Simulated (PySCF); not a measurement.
Computed properties of trifluoroiodomethane (CF3I), SMILES FC(F)(F)I

trifluoroiodomethane (CF₃I), SMILES FC(F)(F)I. Coordinates come from a PBE0-D3(BJ)/def2-SVP optimisation. The def2 effective core potentials stand for the cores of I; spin–orbit coupling is left out. One conformer was computed; it need not be the lowest. All values are computed for the isolated molecule unless a solvent is named; none is compared with measurement here.

**Structure.** The optimised structure has C3v symmetry. All 9 harmonic modes at PBE0-D3(BJ)/def2-SVP (PySCF) are real, so it is a minimum. With heavy atoms numbered as in [F:1][C:2]([F:3])([F:4])[I:5], the shortest bond between them is C2–F3 at 1.319 Å and the longest C2–I5 at 2.163 Å.

**Vibrations.** The strongest infrared lines (harmonic, unscaled, degenerate partners summed) lie at 1105 cm⁻¹ (639 km/mol, C 63 %, F 37 %), 1281 cm⁻¹ (547 km/mol, C 74 %, F 26 %), 767 cm⁻¹ (70 km/mol, F 76 %, C 23 %). The softest mode is at 272 cm⁻¹ and the zero-point energy is 9.1 kcal/mol.

**Electronic structure.** ωB97X/def2-TZVP (PySCF) places the frontier levels at -10.50 and 0.32 eV, a gap of 10.82 eV, and gives a dipole moment of 0.73 D and a mean polarisability of 43.7 bohr³.

**Excitations.** TDDFT-ωB97X/def2-SVPD (PySCF) has S1 at 4.70 eV (264 nm, f = 0.000, dark); the most intense of the 10 singlets computed lies at 7.93 eV (f = 0.39). Strengths of degenerate partners are summed. T1 (TDA) is at 4.03 eV. No vertical singlet excitation falls in the visible range (under 3.1 eV).
